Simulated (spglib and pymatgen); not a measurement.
## Y3Si3Rh2 in Cmcm

Space group Cmcm (No. 63); a = 4.178 Å, b = 10.659 Å, c = 13.745 Å, α = β = γ = 90.00°

| atom | site | symmetry | x | y | z |
|---|---|---|---|---|---|
| Y | 8f | m.. | 0.0000 | 0.0800 | 0.6138 |
| Y | 4c | m2m | 0.0000 | 0.6438 | 0.2500 |
| Si | 8f | m.. | 0.0000 | 0.6114 | 0.0394 |
| Si | 4c | m2m | 0.0000 | 0.3353 | 0.2500 |
| Rh | 8f | m.. | 0.0000 | 0.2140 | 0.0798 |

**Question.** Generate every atomic position in the conventional cell.

**Answer.** 32 atoms, in fractional coordinates:

| atom | x | y | z |
|---|---|---|---|
| Y | 0.0000 | 0.0800 | 0.6138 |
| Y | 0.0000 | 0.0800 | 0.8862 |
| Y | 0.0000 | 0.9200 | 0.1138 |
| Y | 0.0000 | 0.9200 | 0.3862 |
| Y | 0.5000 | 0.4200 | 0.1138 |
| Y | 0.5000 | 0.4200 | 0.3862 |
| Y | 0.5000 | 0.5800 | 0.6138 |
| Y | 0.5000 | 0.5800 | 0.8862 |
| Y | 0.0000 | 0.3562 | 0.7500 |
| Y | 0.0000 | 0.6438 | 0.2500 |
| Y | 0.5000 | 0.1438 | 0.2500 |
| Y | 0.5000 | 0.8562 | 0.7500 |
| Si | 0.0000 | 0.3886 | 0.5394 |
| Si | 0.0000 | 0.3886 | 0.9606 |
| Si | 0.0000 | 0.6114 | 0.0394 |
| Si | 0.0000 | 0.6114 | 0.4606 |
| Si | 0.5000 | 0.1114 | 0.0394 |
| Si | 0.5000 | 0.1114 | 0.4606 |
| Si | 0.5000 | 0.8886 | 0.5394 |
| Si | 0.5000 | 0.8886 | 0.9606 |
| Si | 0.0000 | 0.3353 | 0.2500 |
| Si | 0.0000 | 0.6647 | 0.7500 |
| Si | 0.5000 | 0.1647 | 0.7500 |
| Si | 0.5000 | 0.8353 | 0.2500 |
| Rh | 0.0000 | 0.2140 | 0.0798 |
| Rh | 0.0000 | 0.2140 | 0.4202 |
| Rh | 0.0000 | 0.7860 | 0.5798 |
| Rh | 0.0000 | 0.7860 | 0.9202 |
| Rh | 0.5000 | 0.2860 | 0.5798 |
| Rh | 0.5000 | 0.2860 | 0.9202 |
| Rh | 0.5000 | 0.7140 | 0.0798 |
| Rh | 0.5000 | 0.7140 | 0.4202 |

Coordinates from mp-1105749 of the Materials Project (computed, not measured). (spglib and pymatgen; tolerance 0.01 Å.)
